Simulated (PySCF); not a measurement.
Gas-phase reaction: 3 (CH₃)₂Si + 3 C₂H₆ → 3 SiH₄ + 4 C₃H₆ (cyclic)

Energies from PySCF, thermal terms from the rigid-rotor harmonic-oscillator model, ideal gas at 1 bar. † marks an energy on the PBE0/def2-TZVP geometry and frequencies; other levels use their own. 6-31G* has spherical d functions here. All species are closed-shell singlets. No R ln 2 is added for the mirror-image form of (CH₃)₂Si. (CH₃)₂Si: computed as isolated molecules; such fragments, hydroxides, amides, oligomers or adducts are transient or little studied in the gas. The harmonic model lacks anharmonicity and excited electronic states, which grow with temperature; levels with a mode under 35 cm⁻¹ are left out. Internal rotation in (CH₃)₂Si, C₂H₆ is treated as a harmonic vibration of one conformer, which makes the entropy rough.

ΔH° and ΔS° at 298 K: BLYP/def2-TZVP† 132 kJ, -13 J/K; HF/6-31G* 89 kJ, -31 J/K; M06-2X/def2-TZVP† 96 kJ, -13 J/K.

Problem. With the heat capacities included, give log10 K (1 bar) at 600, 1000, 1400, 2000, 2500 K from BLYP/def2-TZVP†, HF/6-31G*, M06-2X/def2-TZVP†.

Solution. 
```tsv
T (K)	BLYP/def2-TZVP†	HF/6-31G*	M06-2X/def2-TZVP†
600	-12.5	-9.8	-9.4
1000	-8.2	-7.1	-6.4
1400	-6.4	-5.9	-5.0
2000	-5.0	-4.9	-4.0
2500	-4.3	-4.5	-3.6
```
